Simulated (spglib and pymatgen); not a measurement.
LaCuNi$_{4}$: one structure

Space group P-6m2 (No. 187); a = 4.992 Å, b = 4.992 Å, c = 3.940 Å, α = 90.00°, β = 90.00°, γ = 120.00°

```tsv
atom	site	symmetry	x	y	z
La	1e	-6m2	0.6667	0.3333	0.0000
Cu	1a	-6m2	0.0000	0.0000	0.0000
Ni	1c	-6m2	0.3333	0.6667	0.0000
Ni	3k	mm2	0.1676	0.3353	0.5000
```

Q: Which lines does a powder of this crystal give with Ag Kα radiation (λ = 0.560885 Å)?

A: Simulated powder pattern, Ag Kα, λ = 0.560885 Å (kinematic, ideal powder, no thermal factors, no anomalous dispersion; the 30 strongest lines at most, above 1 %, up to 2θ = 30°):

```
2θ (°)  d (Å)  I/Imax (%)         hkl
------  -----  ----------  ----------
8.16    3.940         3.7      (0001)
11.05   2.912          37  (1 0 -1 1)
12.90   2.496          29  (1 1 -2 0)
14.91   2.162          33  (2 0 -2 0)
15.29   2.109         100  (1 1 -2 1)
16.37   1.970          27      (0002)
17.02   1.895          11  (2 0 -2 1)
20.90   1.546          15  (1 1 -2 2)
21.41   1.509          12  (2 1 -3 1)
22.21   1.456          21  (2 0 -2 2)
22.44   1.441         6.0  (3 0 -3 0)
23.92   1.353          26  (3 0 -3 1)
25.79   1.257         3.4  (1 0 -1 3)
25.97   1.248          19  (2 2 -4 0)
27.27   1.190         1.0  (2 2 -4 1)
27.90   1.163         6.0  (3 0 -3 2)
27.93   1.162          15  (1 1 -2 3)
28.30   1.147         5.2  (3 1 -4 1)
28.94   1.122         1.5  (2 0 -2 3)
```

Coordinates from mp-1222960 of the Materials Project (computed, not measured). (spglib and pymatgen; tolerance 0.01 Å.)
